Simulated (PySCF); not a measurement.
Gas-phase reaction: 3 BH + 3 H + 3 N ⇌ borazine

Method: PySCF energies plus ideal-gas RRHO corrections (1 bar). † marks an energy on the PBE0/def2-TZVP geometry and frequencies; other levels use their own. MP2 freezes the core. 6-31G* has spherical d functions here. Open shells (unrestricted): H (multiplicity 2), N (multiplicity 4); the rest are closed-shell singlets. MP2 isn't extrapolated to the basis-set limit.

MP2/def2-SVP† gives ΔH°(298 K) = -3846 kJ.

Q: What do PBE/def2-TZVP†, PBE0/def2-TZVP, HF/6-31G* give?

A: PBE/def2-TZVP†: -4069 kJ; PBE0/def2-TZVP: -3987 kJ; HF/6-31G*: -2839 kJ. For scale, ΔH°(298 K) is -3846 kJ at this level, -3945 kJ at ωB97M-V/def2-TZVP†, and runs from -5197 to -2839 kJ over the 18 levels computed.
